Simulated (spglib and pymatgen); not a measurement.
Film: Ce3(SiNi)4, Immm (No. 71), a = 3.9813 Å, b = 4.0506 Å, c = 23.5594 Å, α = β = γ = 90.00°.

Substrate: Cu, Fm-3m (No. 225), a = b = c = 3.5774 Å, α = β = γ = 90.00°; face (001).

### Question
Find a small coincidence cell for low-index faces of Ce3(SiNi)4 on Cu (001), and its misfit.

### Answer
One answer among several that fit: lattice matching after Zur and McGill, cells up to 250 Å², about 3 % in length and 1 % in angle, strain as put on the film; geometry alone, chemistry at the interface ignored.

| film face | film meshes | substrate meshes | area (Å²) | side 1 (Å) | side 2 (Å) | angle (°) | strain 1 (%) | strain 2 (%) |
|---|---|---|---|---|---|---|---|---|
| (100) | 2 | 30 | 192.0 | 8.00 | 24.00 | 90.0 | -1.3 | +1.9 |
| (010) | 2 | 30 | 192.0 | 8.00 | 24.00 | 90.0 | +0.5 | +1.9 |
| (001) | 4 | 10 | 64.0 | 8.00 | 8.00 | 90.0 | +0.5 | -1.3 |
| (110) | none | – | – | – | – | – | – | – |

Cu: Structure: Materials Project mp-30, relaxed with DFT.

Coordinates from mp-1206722 of the Materials Project (computed, not measured). By spglib and pymatgen, symprec 0.01 Å.
